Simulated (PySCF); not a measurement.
Cartesian coordinates (Å):
```xyz
11

Nb     0.0941     0.0034    -0.1329
O      1.3800    -1.1092     0.6936
H      1.7634    -1.7750     1.2705
O      0.9459     1.6349     0.3756
H      0.4923     2.4742     0.2175
O      0.4730    -0.6025    -1.9035
H     -0.0983    -0.3225    -2.6316
O     -1.2618    -0.8483     0.9834
H     -0.9308    -1.5300     1.5828
O     -1.4649     0.9583    -0.7459
H     -2.3624     0.8151    -0.4196
```
Charge 0, spin multiplicity 1.

Q: What is the computed charge on the central atom (Mulliken), LUMO, dipole moment, HOMO–LUMO gap and total energy (TPSSh-D3(BJ)/def2-TZVP // r2SCAN-D4/def2-SVP run with PySCF 2.14.0)?

A: 
```yaml
charge on the central atom (Mulliken): 1.94 e
LUMO: -2.03 eV
dipole_moment: 1.37 D
HOMO–LUMO gap: 5.63 eV
total_energy: -436.5169 Ha
```
